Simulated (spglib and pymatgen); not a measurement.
```cif
data_Gd8O24W4
_chemical_formula_sum 'Gd8 W4 O24'
_space_group_name_H-M_alt 'P212121'
_space_group_IT_number 19
_space_group_name_Hall 'P 2ac 2ab'
_cell_length_a 5.29226
_cell_length_b 9.16307
_cell_length_c 10.02371
_cell_angle_alpha 90.000
_cell_angle_beta 90.000
_cell_angle_gamma 90.000
loop_
_space_group_symop_operation_xyz
  'x, y, z'
  '-x+1/2, -y, z+1/2'
  'x+1/2, -y+1/2, -z'
  '-x, y+1/2, -z+1/2'
loop_
_atom_site_label
_atom_site_type_symbol
_atom_site_symmetry_multiplicity
_atom_site_Wyckoff_symbol
_atom_site_fract_x
_atom_site_fract_y
_atom_site_fract_z
_atom_site_occupancy
Gd1 Gd 4 a 0.02120 0.39640 0.03510 1
Gd2 Gd 4 a 0.03460 0.28090 0.62960 1
W1 W 4 a 0.04010 0.00420 0.15140 1
O1 O 4 a 0.25120 0.08980 0.50770 1
O2 O 4 a 0.22730 0.38770 0.43300 1
O3 O 4 a 0.31370 0.13650 0.18000 1
O4 O 4 a 0.30990 0.13880 0.76240 1
O5 O 4 a 0.17320 0.54800 0.20680 1
O6 O 4 a 0.92220 0.15380 0.02900 1
```

Question: How many optical modes are there at Γ, of which symmetry, and which show in IR and Raman spectra?

Answer: Point group 222, 36 atoms in the primitive cell, 108 modes. Γ = 27A + 27B1 + 27B2 + 27B3. Acoustic: B1 + B2 + B3. IR active: 26B1 + 26B2 + 26B3. Raman active: 27A + 26B1 + 26B2 + 26B3. Silent: none. (Labels as in phonopy's character tables, standard setting.)

Question: Which tensor components does the point group allow?

Answer: Point group: 222
Centre of inversion: no
Chiral (Sohncke) group: yes
Spontaneous polarisation: forbidden
Dielectric tensor: 3 independent; non-zero ε11, ε22, ε33
Piezoelectric tensor: 3 independent; non-zero d14, d25, d36
Elastic tensor: 9 independent; non-zero C11, C12, C13, C22, C23, C33, C44, C55, C66

(Cartesian frame: a along x, b in the xy plane; Voigt indices.)

Coordinates from mp-565757 of the Materials Project (computed, not measured). By spglib and pymatgen, symprec 0.01 Å.
